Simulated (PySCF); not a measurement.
Gas-phase reaction: 2 AlH3.NH3 → Al2H6 + 2 N + 3 H2

Energies from PySCF, thermal terms from the rigid-rotor harmonic-oscillator model, ideal gas at 1 bar. † marks an energy on the PBE0/def2-TZVP geometry and frequencies; other levels use their own. Open shells (unrestricted): N (multiplicity 4); the rest are closed-shell singlets. B3LYP is the form with VWN-RPA correlation. Adducts (AlH3.NH3) have no counterpoise correction, and HF, PBE, BLYP, B3LYP and PBE0 lack dispersion. AlH3.NH3, Al2H6: computed as isolated molecules; such fragments, hydroxides, amides, oligomers or adducts are transient or little studied in the gas. The harmonic model lacks anharmonicity and excited electronic states, which grow with temperature; levels with a mode under 35 cm⁻¹ are left out.

ΔH° and ΔS° at 298 K: B3LYP/def2-TZVP† 1113 kJ, 433 J/K; M06-2X/def2-TZVP† 1110 kJ, 433 J/K; PBE0/def2-SVP† 1176 kJ, 433 J/K; PBE0/def2-TZVP 1141 kJ, 433 J/K; ωB97X-V/def2-TZVP† 1140 kJ, 433 J/K.

Task: With the heat capacities included, give log10 K (1 bar) at 600, 800, 1200, 2000, 2500 K from B3LYP/def2-TZVP†, M06-2X/def2-TZVP†, PBE0/def2-SVP†, PBE0/def2-TZVP, ωB97X-V/def2-TZVP†.

Result: 
```tsv
T (K)	B3LYP/def2-TZVP†	M06-2X/def2-TZVP†	PBE0/def2-SVP†	PBE0/def2-TZVP	ωB97X-V/def2-TZVP†
600	-73.7	-73.5	-79.2	-76.2	-76.1
800	-49.2	-49.0	-53.3	-51.1	-51.0
1200	-24.6	-24.5	-27.3	-25.8	-25.8
2000	-4.9	-4.8	-6.5	-5.6	-5.6
2500	0.9	1.0	-0.4	0.3	0.4
```
